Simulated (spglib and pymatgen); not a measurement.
Space group Fd-3m, origin choice 1 (No. 227); a = b = c = 10.4316 Å, α = β = γ = 90.00°

```
atom  site  symmetry       x       y       z
----  ----  --------  ------  ------  ------
Sn     16c      .-3m  0.1250  0.1250  0.1250
S      32e       .3m  0.3720  0.3720  0.3720
```

**Question.** List the strongest reflections for neutron radiation (λ = 1.5401 Å).

**Answer.** Simulated powder pattern, neutron, λ = 1.5401 Å (kinematic, ideal powder, no thermal factors, coherent scattering alone; the 30 strongest lines at most, above 1 %, up to 2θ = 90°):

| 2θ (°) | I/Imax (%) | hkl |
|---|---|---|
| 14.69 | 49 | (111) |
| 28.34 | 36 | (311) |
| 34.35 | 95 | (400) |
| 37.54 | 19 | (331) |
| 45.11 | 24 | (511)+(333) |
| 49.36 | 100 | (440) |
| 51.79 | 28 | (531) |
| 57.90 | 10 | (533) |
| 61.52 | 47 | (444) |
| 63.63 | 21 | (551)+(711) |
| 69.08 | 22 | (731)+(553) |
| 72.39 | 28 | (800) |
| 74.35 | 4.5 | (733) |
| 79.48 | 17 | (751)+(555) |
| 82.64 | 96 | (840) |
| 84.52 | 20 | (753)+(911) |
| 89.53 | 15 | (931) |

The structure is the DFT-relaxed one (GGA, GGA+U or r2SCAN) of Materials Project entry mp-1095397. (spglib and pymatgen; tolerance 0.01 Å.)
